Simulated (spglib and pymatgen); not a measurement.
**TmPt₂ in Fd-3m**

Space group Fd-3m, origin choice 1 (No. 227); a = 7.592 Å, b = 7.592 Å, c = 7.592 Å, α = 90.00°, β = 90.00°, γ = 90.00°

```tsv
atom	site	symmetry	x	y	z
Tm	8a	-43m	0.0000	0.0000	0.0000
Pt	16d	.-3m	0.6250	0.6250	0.6250
```

Problem. Generate every atomic position in the conventional cell.

Solution. 24 atoms, in fractional coordinates:

```tsv
atom	x	y	z
Tm	0.0000	0.0000	0.0000
Tm	0.0000	0.5000	0.5000
Tm	0.2500	0.2500	0.2500
Tm	0.2500	0.7500	0.7500
Tm	0.5000	0.0000	0.5000
Tm	0.5000	0.5000	0.0000
Tm	0.7500	0.2500	0.7500
Tm	0.7500	0.7500	0.2500
Pt	0.1250	0.1250	0.6250
Pt	0.1250	0.3750	0.8750
Pt	0.1250	0.6250	0.1250
Pt	0.1250	0.8750	0.3750
Pt	0.3750	0.1250	0.8750
Pt	0.3750	0.3750	0.6250
Pt	0.3750	0.6250	0.3750
Pt	0.3750	0.8750	0.1250
Pt	0.6250	0.1250	0.1250
Pt	0.6250	0.3750	0.3750
Pt	0.6250	0.6250	0.6250
Pt	0.6250	0.8750	0.8750
Pt	0.8750	0.1250	0.3750
Pt	0.8750	0.3750	0.1250
Pt	0.8750	0.6250	0.8750
Pt	0.8750	0.8750	0.6250
```

The structure is the DFT-relaxed one (GGA, GGA+U or r2SCAN) of Materials Project entry mp-571271. Worked out with spglib and pymatgen to 0.01 Å.
